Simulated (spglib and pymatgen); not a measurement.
Total pair distribution g(r) of the ideal crystal, all pairs weighted alike, broadened by a Gaussian of σ = 0.08 Å:

```
r (Å) | g(r)
      2.0 |  0.00
      2.1 |  0.08
      2.2 | ##### 1.01
      2.3 | ############## 2.68
      2.4 | ######## 1.49
      2.5 | # 0.18
      2.6 |  0.00
      2.7 |  0.00
      2.8 |  0.08
      2.9 | ######## 1.51
      3.0 | ############################## 5.72
      3.1 | ######################## 4.54
      3.2 | #### 0.76
      3.3 |  0.03
      3.4 |  0.00
      3.5 |  0.00
      3.6 |  0.00
      3.7 |  0.02
      3.8 | ## 0.34
      3.9 | ########## 1.90
      4.0 | ################# 3.30
      4.1 | ######## 1.57
      4.2 | # 0.17
      4.3 |  0.01
      4.4 | # 0.19
      4.5 | ###### 1.21
      4.6 | ########## 1.86
      4.7 | #### 0.79
      4.8 | # 0.13
      4.9 | ### 0.58
      5.0 | ########### 2.10
      5.1 | ######## 1.62
      5.2 | # 0.26
      5.3 |  0.01
      5.4 |  0.07
      5.5 | ##### 0.95
      5.6 | ############## 2.70
      5.7 | ######## 1.61
      5.8 | # 0.20
      5.9 |  0.09
      6.0 | #### 0.70
```

Problem. To which candidate does the pair distribution belong?
A) Tb(NiGe)2, I4/mmm (No. 139), a = b = 4.0463 Å, c = 9.7019 Å, α = β = γ = 90.00°
B) Tb2Ni2Sn, Immm (No. 71), a = 4.2541 Å, b = 5.6255 Å, c = 8.3016 Å, α = β = γ = 90.00°
C) Tb2ZnNi2, Immm (No. 71), a = 4.2348 Å, b = 5.3179 Å, c = 8.0696 Å, α = β = γ = 90.00°
D) TbNiAs, P-6m2 (No. 187), a = b = 4.0151 Å, c = 3.9315 Å, α = β = 90.00°, γ = 120.00°

Solution. D, TbNiAs, P-6m2 (No. 187), a = b = 4.0151 Å, c = 3.9315 Å, α = β = 90.00°, γ = 120.00°

Other candidates: Tb2Ni2Sn, DFT-relaxed, Materials Project mp-1068217; Tb2ZnNi2, DFT-relaxed, Materials Project mp-13535; Tb(NiGe)2, DFT-relaxed, Materials Project mp-3329.

Structure: Materials Project mp-1206716, relaxed with DFT. (spglib and pymatgen; tolerance 0.01 Å.)
